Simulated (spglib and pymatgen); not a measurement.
LiGaPt structure problem

An unreduced description of a crystal follows.

```yaml
crystal:
  lattice:
    - [-5.87827, 0.78842, 3.44487]
    - [3.10873, 1.03826, -6.02500]
    - [-4.91906, -4.57547, -1.38227]
  atoms:
    - { symbol: Ga, position: [0.34389, 0.19345, 0.84893] }
    - { symbol: Ga, position: [0.01056, 0.94345, 0.43227] }
    - { symbol: Ga, position: [0.01056, 0.44345, 0.93227] }
    - { symbol: Ga, position: [0.34389, 0.69345, 0.34893] }
    - { symbol: Li, position: [0.01056, 0.69345, 0.68227] }
    - { symbol: Li, position: [0.34389, 0.94345, 0.09893] }
    - { symbol: Li, position: [0.01056, 0.19345, 0.18227] }
    - { symbol: Li, position: [0.34389, 0.44345, 0.59893] }
    - { symbol: Pt, position: [0.67723, 0.56845, 0.14060] }
    - { symbol: Pt, position: [0.67723, 0.81845, 0.89060] }
    - { symbol: Pt, position: [0.67723, 0.06845, 0.64060] }
    - { symbol: Pt, position: [0.67723, 0.31845, 0.39060] }
```

Reduce this cell to its standard setting and name the space group.

Hexagonal, point group 6/mmm, Pearson symbol hP6; the primitive cell holds 6 atoms. Sites, in one of the equivalent choices of origin:

Space group P6₃/mmc (No. 194); a = 4.203 Å, b = 4.203 Å, c = 5.420 Å, α = 90.00°, β = 90.00°, γ = 120.00°

| atom | site | symmetry | x | y | z |
|---|---|---|---|---|---|
| Li | 2d | -6m2 | 0.6667 | 0.3333 | 0.2500 |
| Ga | 2c | -6m2 | 0.3333 | 0.6667 | 0.2500 |
| Pt | 2a | -3m. | 0.0000 | 0.0000 | 0.0000 |

The structure is the DFT-relaxed one (GGA, GGA+U or r2SCAN) of Materials Project entry mp-1207369. Analysis: spglib and pymatgen, 0.01 Å.
